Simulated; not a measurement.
Computed results, one entry a study.

### Screened interactions in TiS2 (1T sheet)

The cell holds 3 atoms: 1 Ti and 2 S. Its edges and angles: a = 3.417 Å, b = 3.417 Å, c = 29.382 Å, α = 90.0°, β = 90.0°, γ = 120.0°. Vacuum lies along c.

```
method              : DFT, PBE, plane waves, PAW (and 1 further level or step)
program             : unnamed code
settings of one run : cutoff 420 eV, 9×9×1 k-mesh, smearing width 0.08 eV, default PAW, coordination {"Ti": "octahedral"}, magnetic state non-magnetic by constraint
cost                : 3 runs, 2.7 min in all on 8 threads of Intel Xeon Platinum 8559C (Emerald Rapids), shared host (the runs of this entry)
notes               : The structure was relaxed with PBE.
Ti t2g + anion p    : U 5.43 eV, U′ 4.49 eV, J 0.46 eV, bare V 16.2 eV
Ti d + anion p      : U 9.87 eV, U′ 8.90 eV, J 0.47 eV, bare V 17.0 eV
method              : constrained RPA on non-magnetic PBE, 6×6×1 mesh, static; search for lower states off
```

For Ti t2g + anion p, screening cuts the on-site interaction from 16.16 eV to 5.43 eV (34 %), while J goes only from 0.58 eV to 0.46 eV: the monopole is screened far more than the multipoles. U − 2J differs from U′ by +0.01 eV, so the Kanamori relation holds well.

[Paths, hosts, dates, memory and timing lines, banners, echoed tables and standing remarks are left out of the program output.]

[Logs are printed without paths, hosts, clocks, repeated set-up lines and the standing remarks that a program may print on its own settings, such as how far it seeks lower states.]

[Runs of the session that timed out or met a known fault of the program may be left out.]

[Hosts, paths, dates, database ids (printed as entryN), source tags and the programs' standing remarks are cut or masked in the printed files.]
